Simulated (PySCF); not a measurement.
Gas-phase reaction: GeF₄ + 2 H ⇌ GeHF₃ + HF

Energies from PySCF (xtb for GFN2), thermal terms from the rigid-rotor harmonic-oscillator model, ideal gas at 1 bar. † marks an energy on the PBE0/def2-TZVP geometry and frequencies; other levels use their own. 6-31G* has spherical d functions here. Open shells (unrestricted): H (multiplicity 2); the rest are closed-shell singlets. GFN2 has no spin-polarisation term. B3LYP is the form with VWN-RPA correlation. Ge: all electrons, no relativistic terms. GeHF₃: computed as isolated molecules; such fragments, hydroxides, amides, oligomers or adducts are transient or little studied in the gas. The harmonic model lacks anharmonicity and excited electronic states, which grow with temperature; levels with a mode under 35 cm⁻¹ are left out.

```
level              ΔE electronic, kJ  ΔH°(298 K), kJ  ΔS°(298 K), J/K  ΔG°(1600 K), kJ
-----------------  -----------------  --------------  ---------------  ---------------
B3LYP/6-31G*                    -391            -359              -64             -228
B3LYP/def2-TZVP†                -433            -400              -64             -269
GFN2-xTB                        -514            -485              -70             -347
PBE0/def2-SVP†                  -403            -370              -64             -240
PBE0/def2-TZVP                  -413            -380              -64             -249
r2SCAN/def2-TZVP†               -410            -377              -64             -247
```
ΔH° is lowest at GFN2-xTB and highest at B3LYP/6-31G*. No reference value is set beside these.
